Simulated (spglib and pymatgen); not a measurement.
Given:

```cif
data_B2Cr2
_chemical_formula_sum 'Cr2 B2'
_space_group_name_H-M_alt 'P 1'
_space_group_IT_number 1
_cell_length_a 4.16062
_cell_length_b 4.16062
_cell_length_c 2.90195
_cell_angle_alpha 90.000
_cell_angle_beta 90.000
_cell_angle_gamma 139.158
loop_
_space_group_symop_operation_xyz
  'x, y, z'
loop_
_atom_site_label
_atom_site_type_symbol
_atom_site_fract_x
_atom_site_fract_y
_atom_site_fract_z
_atom_site_occupancy
Cr1 Cr 0.85462 0.14538 0.25000 1
Cr2 Cr 0.14538 0.85462 0.75000 1
B1 B 0.56494 0.43506 0.25000 1
B2 B 0.43506 0.56494 0.75000 1
```

Q: Reduce this cell to its standard setting and name the space group.

A: Orthorhombic, point group mmm, Pearson symbol oS8; the primitive cell holds 4 atoms. Sites, in one of the equivalent choices of origin:

Space group Cmcm (No. 63); a = 2.9034 Å, b = 7.7983 Å, c = 2.9019 Å, α = β = γ = 90.00°

```
atom  site  symmetry       x       y       z
----  ----  --------  ------  ------  ------
Cr      4c       m2m  0.0000  0.1454  0.7500
B       4c       m2m  0.0000  0.5649  0.2500
```

Coordinates from mp-260 of the Materials Project (computed, not measured). By spglib and pymatgen, symprec 0.01 Å.
